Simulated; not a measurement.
**Habitual settings against a tight run: CdAg₃ (P1, 4 atoms in the cell)**

Self-consistent single point.

```yaml
crystal:
  lattice:
    - [-2.07683, 2.07683, 4.17407]
    - [2.07683, -2.07683, 4.17407]
    - [2.07683, 2.07683, -4.17407]
  atoms:
    - { symbol: Cd, position: [0.99911, 0.00598, 0.01077] }
    - { symbol: Ag, position: [0.74187, 0.22525, 0.46539] }
    - { symbol: Ag, position: [0.24727, 0.76601, 0.51346] }
    - { symbol: Ag, position: [0.51176, 0.50275, 0.01038] }
```

Computed with PBEsol, PAW files made with PBE (plane waves).

Base settings: basis.ecutwfc = 420 eV; kpoints.mp_grid.grid = 7 7 9; hamiltonian.xc = pbesol; hamiltonian.pseudopotentials = {kind: paw} (the program's default PAW files); scf.occupations.method = cold; scf.occupations.width = 0.1 eV.

Tight run (finer mesh or higher cutoff; not a proven limit): basis.ecutwfc: 420 eV → 590 eV; kpoints.mp_grid.grid: 7 7 9 → 10 10 13; scf.convergence.dr2_threshold: default (1e-07 eV) → 1e-09 eV. It gave Fermi level (on the code's own zero) 16.50 eV; pressure -3.14 GPa; largest force (vector length) 0.645 eV/Å.

Quick runs, as changes from the base:
- A: the base itself
- B: basis.ecutwfc: 420 eV → 335 eV; kpoints.mp_grid.grid: 7 7 9 → 2 2 2; scf.occupations.method: cold → fermi_dirac; scf.occupations.width: 0.1 eV → 0.272 eV; kpoints.mp_grid.shift: default → 0.5 0.5 0.5; scf.convergence.dr2_threshold: default (1e-07 eV) → 0.0001 eV
- C: basis.ecutwfc: 420 eV → 210 eV; kpoints.mp_grid.grid: 7 7 9 → 8 8 8; scf.occupations.method: cold → methfessel_paxton; scf.occupations.width: 0.1 eV → 0.5 eV
- D: basis.ecutwfc: 420 eV → 335 eV; kpoints.mp_grid.grid: 7 7 9 → 6 6 6; scf.occupations.method: cold → methfessel_paxton; scf.occupations.width: 0.1 eV → 0.5 eV; kpoints.mp_grid.shift: default → 0.5 0.5 0.5
- E: basis.ecutwfc: 420 eV → 250 eV; kpoints.mp_grid.grid: 7 7 9 → 3 3 3
- F: basis.ecutwfc: 420 eV → 295 eV; kpoints.mp_grid.grid: 7 7 9 → 4 4 4; scf.occupations.width: 0.1 eV → 0.2 eV

Energies are extrapolated to zero smearing width, which holds to low order in the width alone.

Dashes: time of B, D, E, F, under 30 s.

The count of work is k-points × plane waves × bands × iterations; it is no time. Core times come from one kind of shared machine and are given to one figure; runs under 30 s give none.

Pressures in the table are the program's without its Pulay estimate, at a fixed set of plane waves; the tight run's value above holds the estimate.

The starting cell comes from a database of computed structures (which also holds hypothetical and non-ambient phases and stackings), without a prior relaxation at this level. Its atoms were displaced at random from the sites of space group no. 139. In the base run, with a pressure of about -3 GPa the cell is away from its equilibrium volume at this level.

```tsv
run	energy less tight (meV/atom)	pressure less tight (GPa)	largest miss in a force vector (eV/Å)	count of work / tight	core time / tight (rough)
A	2.2	-0.09	0.008	0.15	0.2
B	-12.6	-0.34	0.083	0.0014	–
C	5482.7	-263.49	0.800	0.062	0.1
D	12.0	-1.15	0.007	0.054	–
E	1046.3	-65.25	0.167	0.0043	–
F	144.1	-9.90	0.043	0.012	–
```

Among the runs at the tight run's level, the energy misses run from 2.2 to 5482.7 meV/atom.

Keys are those of the program.
